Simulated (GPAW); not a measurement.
A series of runs on ReAu2 (Fd-3m, 6 atoms in the cell)

```
ReAu2
1.0
    0.00000     3.95483     3.95483
    3.95483     0.00000     3.95483
    3.95483     3.95483     0.00000
Au Re
4 2
Cartesian
  0.98871   0.98871   0.98871
  0.98871   2.96612   2.96612
  2.96612   0.98871   2.96612
  2.96612   2.96612   0.98871
  5.93225   5.93225   5.93225
  3.95483   3.95483   3.95483
```

Base run A: PBE, GPAW PAW datasets PBE (gpaw-data 1.0.1) (GPAW), self-consistent single point.

Its settings: mode = pw; ecut = 600 eV; xc = PBE; kpts = 5 5 5; mesh shift (steps) = 0 0 0; occupations.name = methfessel-paxton; occupations.width = 0.272 eV; occupations.order = 1; nbands = -12; symmetry.symmorphic = false; symmetry.tolerance = 0.0005; maxiter = 150.

The starting cell was generated: these elements placed on a structure prototype, without a prior relaxation; it need not be a known phase or ordering of this composition. Its lattice was rescaled by a random factor within 2.5 % of one. Spin polarisation is off. In the base run, with a pressure of about -20 GPa the cell is away from its equilibrium volume at this level.

ΔF is the free energy per atom less that of run A. 

| run | eigensolver | ΔF (meV/atom) | pressure (GPa) | iterations | rough core time (s) |
|---|---|---|---|---|---|
| A | default | 0.00 | -19.52 | 18 | 70 |
| B | {name: davidson, niter: 1} | 0.00 | -19.52 | 30 | 60 |
| C | {name: davidson, niter: 3} | 0.00 | -19.49 | 13 | 60 |
| D | {name: davidson, niter: 5} | 0.00 | -19.53 | 18 | 100 |
| E | rmm-diis | 0.00 | -19.52 | 45 | 200 |
| F | {name: rmm-diis, niter: 5} | 0.00 | -19.53 | 23 | 100 |
| G | cg | 0.00 | -19.50 | 27 | 200 |
| H | {name: cg, niter: 2} | 0.00 | -19.53 | 39 | 300 |

Runs B, C, D, E, F, G, H ended on the same solution as A (within 1 meV/atom). The fewest iterations to that state were 13 (C); the most were 45.
